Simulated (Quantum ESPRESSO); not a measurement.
Input and output of a zone-centre phonon calculation for Ru (P6_3/mmc, 2 atoms in the cell) (Quantum ESPRESSO).

Computed with PBE, SSSP 1.1.2 efficiency (PBE) pseudopotentials (plane waves; Quantum ESPRESSO 7.5).

```
CELL_PARAMETERS angstrom
      1.35093    -2.33989     0.00000
      1.35093     2.33989     0.00000
      0.00000     0.00000     4.26716
ATOMIC_POSITIONS crystal
  Ru 0.33333 0.66667 0.25000
  Ru 0.66667 0.33333 0.75000
```

Reference input (self-consistent single point, DFT, PBE, plane waves, SSSP 1.1.2 efficiency (PBE) pseudopotentials): ecutwfc = 60 Ry; occupations = smearing; smearing = fermi-dirac; degauss = 0.0073499 Ry; potentials = {Ru: Ru_ONCV_PBE-1.0.oncvpsp.upf}; K_POINTS = automatic 10 10 6 0 0 0; conv_thr = 1e-09 Ry; mixing_beta = 0.3. This run's input differs from it in these lines:

```diff
@@ -15,3 +15,3 @@
     smearing = 'fermi-dirac'
-    degauss = 0.0073499
+    degauss = 0.0036749
 /
```

Step 2 (ph.x):

```fortran
phonons at the zone centre
&INPUTPH
    prefix = 'run'
    outdir = './out'
    tr2_ph = 1.0d-14
    fildyn = 'dyn.G'
/
0.0 0.0 0.0
```

Step 3 (dynmat.x):

```fortran
&INPUT
    fildyn = 'dyn.G'
    asr = 'crystal'
/
```

Output (repeated stretches shortened):

Output of step 1:

```
     Self-consistent Calculation

     iteration #  1     ecut=    60.00 Ry     beta= 0.30

     Threshold (ethr) on eigenvalues was too large:
     Diagonalizing with lowered threshold

     total energy              =    -377.08564736 Ry
     estimated scf accuracy    <       0.03684249 Ry

     iteration #  2     ecut=    60.00 Ry     beta= 0.30

     total energy              =    -377.08450955 Ry
     estimated scf accuracy    <       0.00695919 Ry

     iteration #  3     ecut=    60.00 Ry     beta= 0.30

     total energy              =    -377.08610121 Ry
     estimated scf accuracy    <       0.00030824 Ry

   [... 5 blocks of this kind left out ...]

     iteration #  9     ecut=    60.00 Ry     beta= 0.30

     total energy              =    -377.08614585 Ry
     estimated scf accuracy    <          2.5E-09 Ry

     iteration # 10     ecut=    60.00 Ry     beta= 0.30
     End of self-consistent calculation

     the Fermi energy is    24.1545 ev

!    total energy              =    -377.08614585 Ry
     estimated scf accuracy    <          2.1E-11 Ry
     smearing contrib. (-TS)   =      -0.00114226 Ry
     internal energy E=F+TS    =    -377.08500359 Ry

     convergence has been achieved in  10 iterations

     Forces acting on atoms (cartesian axes, Ry/au):

     atom    1 type  1   force =    -0.00000000    0.00000000    0.00000000
     atom    2 type  1   force =     0.00000000   -0.00000000    0.00000000

     Total force =     0.000000     Total SCF correction =     0.000000

          total   stress  (Ry/bohr**3)                   (kbar)     P=       68.79
   0.00054333  -0.00000000   0.00000000           79.93       -0.00        0.00
  -0.00000000   0.00054333   0.00000000           -0.00       79.93        0.00
   0.00000000   0.00000000   0.00031624            0.00        0.00       46.52

   JOB DONE.
```

Output of step 2:

```
     Reading xml data from directory:

     ./out/run.save/

     G-vector sticks info
     --------------------
     sticks:   dense  smooth     PW     G-vecs:    dense   smooth      PW
     Sum         433     433    127                11475    11475    1925

     Reading collected, re-writing distributed wavefunctions in ./out/

     Number and degeneracy of irreps per q-point
       N         xq(1)         xq(2)         xq(3)   N irreps
       1   0.000000000   0.000000000   0.000000000       4
        1   2   1   2

     Calculation of q =    0.0000000   0.0000000   0.0000000

     phonons at the zone centre

     bravais-lattice index     =            0
     lattice parameter (alat)  =       5.1058  a.u.
     unit-cell volume          =     182.0518 (a.u.)^3
   [... lines left out ...]

     ./Ru_ONCV_PBE-1.0.oncvpsp.upf
     Pseudo is Norm-conserving, Zval = 16.0
     Using radial grid of 1458 points,  6 beta functions with:

     Mode symmetry, D_6h(6/mmm) point group:

     Atomic displacements:
     There are    4 irreducible representations

     Representation     1      1 modes -  To be done

     Representation     2      2 modes -  To be done

     Representation     3      1 modes -  To be done

     Representation     4      2 modes -  To be done

     Alpha used in Ewald sum =   2.3000
     Representation #   1 mode #   1

     Self-consistent Calculation

      iter #   1   av.it.:   8.2
      thresh= 1.000E-02 alpha_mix =  0.700 |ddv_scf|^2 =  2.004E-03

      iter #   2   av.it.:   9.6
      thresh= 4.477E-03 alpha_mix =  0.700 |ddv_scf|^2 =  3.701E-03

   [... 4 blocks of this kind left out ...]

      iter #   7   av.it.:  10.0
      thresh= 1.911E-08 alpha_mix =  0.700 |ddv_scf|^2 =  5.479E-16
     End of self-consistent calculation

     Convergence has been achieved

     Representation #   2 modes #   2   3

   [... 2 blocks of this kind left out ...]

     Self-consistent Calculation

      iter #   1   av.it.:   7.5
      thresh= 1.000E-02 alpha_mix =  0.700 |ddv_scf|^2 =  1.284E-05

      iter #   2   av.it.:  11.2
      thresh= 3.584E-04 alpha_mix =  0.700 |ddv_scf|^2 =  5.111E-07

   [... 3 blocks of this kind left out ...]

      iter #   6   av.it.:  11.1
      thresh= 1.059E-07 alpha_mix =  0.700 |ddv_scf|^2 =  2.772E-15

     End of self-consistent calculation

     Convergence has been achieved

     Number of q in the star =    1
     List of q in the star:
          1   0.000000000   0.000000000   0.000000000

     Diagonalizing the dynamical matrix

     q = (    0.000000000   0.000000000   0.000000000 )

   [... lines left out ...]
     freq (    5) =       6.046398 [THz] =     201.686132 [cm-1]
     freq (    6) =       7.493501 [THz] =     249.956288 [cm-1]
 **************************************************************************

     Mode symmetry, D_6h(6/mmm) point group:

     freq (   1-   2) =          1.8  [cm-1]   --> E_1u            I
     freq (   3-   3) =          6.2  [cm-1]   --> A_2u            I
     freq (   4-   5) =        201.7  [cm-1]   --> E_2g            R
     freq (   6-   6) =        250.0  [cm-1]   --> B_1g
   JOB DONE.
```

Output of step 3:

```
     diagonalizing the dynamical matrix ...

 q =      0.00000000     0.00000000     0.00000000
 **************************************************************************
     freq (    1) =      -0.000000 [THz] =      -0.000004 [cm-1]
 ( -0.000000   0.000000    -0.446330   0.000000     0.548443  -0.000000   )
 ( -0.000000   0.000000    -0.446330   0.000000     0.548443  -0.000000   )
     freq (    2) =      -0.000000 [THz] =      -0.000002 [cm-1]
 (  0.707107   0.000000    -0.000000   0.000000     0.000000   0.000000   )
 (  0.707107   0.000000     0.000000   0.000000     0.000000   0.000000   )
     freq (    3) =      -0.000000 [THz] =      -0.000002 [cm-1]
 ( -0.000000   0.000000     0.548443  -0.000000     0.446330   0.000000   )
 ( -0.000000   0.000000     0.548443  -0.000000     0.446330   0.000000   )
     freq (    4) =       6.046398 [THz] =     201.686132 [cm-1]
 (  0.601501   0.000000     0.371748   0.000000    -0.000000   0.000000   )
 ( -0.601501   0.000000    -0.371748   0.000000    -0.000000   0.000000   )
     freq (    5) =       6.046398 [THz] =     201.686132 [cm-1]
 ( -0.371748   0.000000     0.601501   0.000000    -0.000000   0.000000   )
 (  0.371748   0.000000
     Polarizability (A^3 units)
     multiply by 1.000000 for Clausius-Mossotti correction
         0.000000    0.000000    0.000000
         0.000000    0.000000    0.000000
         0.000000    0.000000    0.000000

     IR activities are in (D/A)^2/amu units

# mode   [cm-1]    [THz]      IR
    1     -0.00   -0.0000    0.0000
    2     -0.00   -0.0000    0.0000
    3     -0.00   -0.0000    0.0000
    4    201.69    6.0464    0.0000
    5    201.69    6.0464    0.0000
    6    249.96    7.4935    0.0000

   JOB DONE.
```

The run converged in 10 iterations. 

Summary of the result:
```
Property                                                                   Value
--------------------------------------------------------  ----------------------
Free energy E − TS                                                 -5130.5184 eV
Fermi level (on the code's own zero)                                    24.15 eV
Pressure                                                                6.88 GPa
Zone-centre frequencies (cm⁻¹; negative means imaginary)  0, 0, 0, 202, 202, 250
```

The starting cell has typed, rounded lattice constants, without a prior relaxation at this level. Its lattice was rescaled by up to half a per cent. Spin polarisation is off. With a pressure of about 7 GPa the cell is away from its equilibrium volume at this level.
